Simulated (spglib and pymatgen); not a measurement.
```cif
data_B2Co8Ho2
_chemical_formula_sum 'Ho2 Co8 B2'
_space_group_name_H-M_alt 'P6/mmm'
_space_group_IT_number 191
_space_group_name_Hall '-P 6 2'
_cell_length_a 4.99059
_cell_length_b 4.99059
_cell_length_c 6.85410
_cell_angle_alpha 90.000
_cell_angle_beta 90.000
_cell_angle_gamma 120.000
loop_
_atom_site_label
_atom_site_type_symbol
_atom_site_symmetry_multiplicity
_atom_site_Wyckoff_symbol
_atom_site_fract_x
_atom_site_fract_y
_atom_site_fract_z
_atom_site_occupancy
Ho1 Ho 1 b 0.00000 0.00000 0.50000 1
Ho2 Ho 1 a 0.00000 0.00000 0.00000 1
Co1 Co 6 i 0.50000 0.50000 0.21222 1
Co2 Co 2 d 0.33333 0.66667 0.50000 1
B1 B 2 c 0.33333 0.66667 0.00000 1
```

Q: How many optical modes are there at Γ, of which symmetry, and which show in IR and Raman spectra?

A: Point group 6/mmm, 12 atoms in the primitive cell, 36 modes. Γ = A1g + 3B1g + B2g + 2E1g + 3E2g + 5A2u + B1u + B2u + 6E1u + E2u. Acoustic: A2u + E1u. IR active: 4A2u + 5E1u. Raman active: A1g + 2E1g + 3E2g. Silent: 3B1g + B2g + B1u + B2u + E2u. (Labels as in phonopy's character tables, standard setting.)

Coordinates from mp-1103652 of the Materials Project (computed, not measured). By spglib and pymatgen, symprec 0.01 Å.
